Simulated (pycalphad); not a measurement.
## Freezing of Cu-Mg alloys with rising Mg

Source of the numbers: pycalphad with the COST 507 light-alloy database (1999); pressure 1 atm. The data set is of 1999 and partly superseded. Amounts are mole fractions of atoms.

Scheil-Gulliver runs (no diffusion in the solid, steps of 4 K) beside full equilibrium.

```
alloy              liquidus (K)  Scheil, half solid (K)  Scheil, 80 % solid (K)  Scheil, invariant end (K)  liquid left at that end  equilibrium solidus (K)
-----------------  ------------  ----------------------  ----------------------  -------------------------  -----------------------  -----------------------
Cu-11.82Mg (wt.%)          1048    at the invariant end    at the invariant end                        999                     0.54                      999
Cu-29.21Mg (wt.%)           936    at the invariant end    at the invariant end                        825                     0.69                      825
Cu-57.34Mg (wt.%)           806    at the invariant end    at the invariant end                        760                     0.65                      760
```
